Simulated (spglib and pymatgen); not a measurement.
Space group Fm-3m (No. 225); a = b = c = 6.4456 Å, α = β = γ = 90.00°

```csv
atom,site,symmetry,x,y,z
Ta,8c,-43m,0.2500,0.2500,0.2500
Ta,4b,m-3m,0.5000,0.5000,0.5000
Os,4a,m-3m,0.0000,0.0000,0.0000
```

Task: How many optical modes are there at Γ, of which symmetry, and which show in IR and Raman spectra?

Result: Point group m-3m, 4 atoms in the primitive cell, 12 modes. Γ = T2g + 3T1u. Acoustic: T1u. IR active: 2T1u. Raman active: T2g. Silent: none. (Labels as in phonopy's character tables, standard setting.)

Structure: Materials Project mp-1187197, relaxed with DFT. Analysis: spglib and pymatgen, 0.01 Å.
